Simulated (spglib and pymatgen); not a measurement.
Space group R-3m, hexagonal axes (No. 166); a = b = 3.967 Å, c = 19.779 Å, α = β = 90.00°, γ = 120.00°

```tsv
atom	site	symmetry	x	y	z
Na	3b	-3m	0.0000	0.0000	0.5000
Dy	3a	-3m	0.0000	0.0000	0.0000
S	6c	3m	0.0000	0.0000	0.2570
```

Q: Which lines does a powder of this crystal give with Co Kα radiation (λ = 1.79026 Å)?

A: Simulated powder pattern, Co Kα, λ = 1.79026 Å (kinematic, ideal powder, no thermal factors, no anomalous dispersion; the 30 strongest lines at most, above 1 %, up to 2θ = 90°):

```json
[
 {"2θ (°)": "15.61", "d (Å)": "6.593", "I/Imax (%)": "85", "hkl": "(0003)"},
 {"2θ (°)": "30.67", "d (Å)": "3.385", "I/Imax (%)": "45", "hkl": "(1 0 -1 1)"},
 {"2θ (°)": "31.51", "d (Å)": "3.297", "I/Imax (%)": "11", "hkl": "(0006)"},
 {"2θ (°)": "32.02", "d (Å)": "3.245", "I/Imax (%)": "31", "hkl": "(0 1 -1 2)"},
 {"2θ (°)": "36.99", "d (Å)": "2.821", "I/Imax (%)": "100", "hkl": "(1 0 -1 4)"},
 {"2θ (°)": "40.37", "d (Å)": "2.594", "I/Imax (%)": "19", "hkl": "(0 1 -1 5)"},
 {"2θ (°)": "48.07", "d (Å)": "2.198", "I/Imax (%)": "3.3", "hkl": "(0009)"},
 {"2θ (°)": "48.43", "d (Å)": "2.182", "I/Imax (%)": "19", "hkl": "(1 0 -1 7)"},
 {"2θ (°)": "52.98", "d (Å)": "2.007", "I/Imax (%)": "35", "hkl": "(0 1 -1 8)"},
 {"2θ (°)": "53.65", "d (Å)": "1.984", "I/Imax (%)": "35", "hkl": "(1 1 -2 0)"},
 {"2θ (°)": "56.23", "d (Å)": "1.899", "I/Imax (%)": "21", "hkl": "(1 1 -2 3)"},
 {"2θ (°)": "62.96", "d (Å)": "1.714", "I/Imax (%)": "6.0", "hkl": "(1 0 -1 10)"},
 {"2θ (°)": "63.07", "d (Å)": "1.711", "I/Imax (%)": "6.5", "hkl": "(0 2 -2 1)"},
 {"2θ (°)": "63.56", "d (Å)": "1.700", "I/Imax (%)": "11", "hkl": "(1 1 -2 6)"},
 {"2θ (°)": "63.86", "d (Å)": "1.692", "I/Imax (%)": "5.2", "hkl": "(2 0 -2 2)"},
 {"2θ (°)": "65.79", "d (Å)": "1.648", "I/Imax (%)": "5.8", "hkl": "(0 0 0 12)"},
 {"2θ (°)": "66.96", "d (Å)": "1.623", "I/Imax (%)": "18", "hkl": "(0 2 -2 4)"},
 {"2θ (°)": "68.37", "d (Å)": "1.593", "I/Imax (%)": "7.8", "hkl": "(0 1 -1 11)"},
 {"2θ (°)": "69.24", "d (Å)": "1.576", "I/Imax (%)": "4.2", "hkl": "(2 0 -2 5)"},
 {"2θ (°)": "74.88", "d (Å)": "1.472", "I/Imax (%)": "5.9", "hkl": "(1 1 -2 9)"},
 {"2θ (°)": "75.15", "d (Å)": "1.468", "I/Imax (%)": "5.4", "hkl": "(0 2 -2 7)"},
 {"2θ (°)": "78.77", "d (Å)": "1.411", "I/Imax (%)": "11", "hkl": "(2 0 -2 8)"},
 {"2θ (°)": "80.10", "d (Å)": "1.391", "I/Imax (%)": "2.1", "hkl": "(1 0 -1 13)"},
 {"2θ (°)": "85.51", "d (Å)": "1.319", "I/Imax (%)": "1.7", "hkl": "(0 0 0 15)"},
 {"2θ (°)": "86.48", "d (Å)": "1.307", "I/Imax (%)": "2.8", "hkl": "(0 1 -1 14)"},
 {"2θ (°)": "87.29", "d (Å)": "1.297", "I/Imax (%)": "2.5", "hkl": "(0 2 -2 10)"},
 {"2θ (°)": "87.39", "d (Å)": "1.296", "I/Imax (%)": "5.8", "hkl": "(2 1 -3 1)"},
 {"2θ (°)": "88.10", "d (Å)": "1.287", "I/Imax (%)": "4.6", "hkl": "(1 2 -3 2)"},
 {"2θ (°)": "89.84", "d (Å)": "1.268", "I/Imax (%)": "16", "hkl": "(1 1 -2 12)"}
]
```

Coordinates from mp-999490 of the Materials Project (computed, not measured). Worked out with spglib and pymatgen to 0.01 Å.
